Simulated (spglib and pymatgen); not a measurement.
```
CaMn7O12
1.0
   -3.68050     3.68050     3.68050
    3.68050    -3.68050     3.68050
    3.68050     3.68050    -3.68050
Ca Mn O
1 7 12
Direct
  0.00000   0.00000   0.00000
  0.00000   0.50000   0.50000
  0.50000   0.00000   0.50000
  0.50000   0.50000   0.00000
  0.00000   0.50000   0.00000
  0.50000   0.00000   0.00000
  0.00000   0.00000   0.50000
  0.50000   0.50000   0.50000
  0.86983   0.17878   0.69105
  0.13017   0.82122   0.30895
  0.48773   0.17878   0.30895
  0.51227   0.82122   0.69105
  0.69105   0.86983   0.17878
  0.30895   0.13017   0.82122
  0.30895   0.48773   0.17878
  0.69105   0.51227   0.82122
  0.17878   0.69105   0.86983
  0.82122   0.30895   0.13017
  0.17878   0.30895   0.48773
  0.82122   0.69105   0.51227
```

Question: Compute the reciprocal basis b1, b2, b3 (a_i·b_j = 2π δ_ij).

Answer: rows in 1/Å:
```
0.0000  0.8536  0.8536
0.8536  0.0000  0.8536
0.8536  0.8536  0.0000
```

Zone volume 1.244 Å⁻³.

Question: How many irreducible k-points remain of a Γ-centred 6×6×6 mesh, with time reversal?

Answer: 18 of 216.

The structure is the DFT-relaxed one (GGA, GGA+U or r2SCAN) of Materials Project entry mp-29283. Worked out with spglib and pymatgen to 0.01 Å.
